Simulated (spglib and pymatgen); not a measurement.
Simulated powder pattern, Cu Kα, λ = 1.54184 Å (kinematic, ideal powder, no thermal factors, no anomalous dispersion; the 14 strongest lines at most, above 1 %, up to 2θ = 90°):

```tsv
2θ (°)	I/Imax (%)
16.22	47
28.28	44
32.77	59
36.77	100
40.42	32
43.82	50
50.07	42
52.98	21
55.78	14
61.13	15
66.22	17
68.69	27
75.87	20
82.84	23
```

Problem. Pick the candidate that matches the pattern.
(A) Eu(GeIr)2, I4/mmm (No. 139), a = b = 4.1833 Å, c = 10.5432 Å, α = β = γ = 90.00°
(B) LaGeIr, I4₁md (No. 109), a = b = 4.3748 Å, c = 14.2350 Å, α = β = γ = 90.00°
(C) LaGe3Ir, I4mm (No. 107), a = b = 4.4472 Å, c = 10.1035 Å, α = β = γ = 90.00°
(D) Eu3(GeIr)4, I-43m (No. 217), a = b = c = 7.7298 Å, α = β = γ = 90.00°

Solution. D, Eu3(GeIr)4, I-43m (No. 217), a = b = c = 7.7298 Å, α = β = γ = 90.00°

Other candidates: LaGe3Ir, DFT-relaxed, Materials Project mp-20910; Eu(GeIr)2, DFT-relaxed, Materials Project mp-570058; LaGeIr, DFT-relaxed, Materials Project mp-1077512.

Structure: Materials Project mp-1095238, relaxed with DFT. (spglib and pymatgen; tolerance 0.01 Å.)
